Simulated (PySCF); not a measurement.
Gas-phase reaction: SnH₃Cl + SnHCl → SnH₂ + SnH₂Cl₂

Method: PySCF energies (xtb for GFN2) plus ideal-gas RRHO corrections (1 bar). † marks an energy on the PBE0/def2-TZVP geometry and frequencies; other levels use their own. MP2 freezes the core. All species are closed-shell singlets. Sn: scalar-relativistic def2 core potential, no spin-orbit coupling. SnH₃Cl, SnHCl, SnH₂, SnH₂Cl₂: computed as isolated molecules; such fragments, hydroxides, amides, oligomers or adducts are transient or little studied in the gas. MP2 isn't extrapolated to the basis-set limit.

```
level               ΔH°(298 K), kJ
------------------  --------------
GFN2-xTB                       ___
HF/def2-TZVP†                  ___
M06-2X/def2-TZVP†              ___
MP2/def2-TZVPP†                 52
LDA/def2-TZVP†                  57
ωB97X-V/def2-TZVP†              50
```

Problem. Fill in the missing entries.

Solution. 
- GFN2-xTB, ΔH°(298 K), kJ: 68
- HF/def2-TZVP†, ΔH°(298 K), kJ: 47
- M06-2X/def2-TZVP†, ΔH°(298 K), kJ: 49
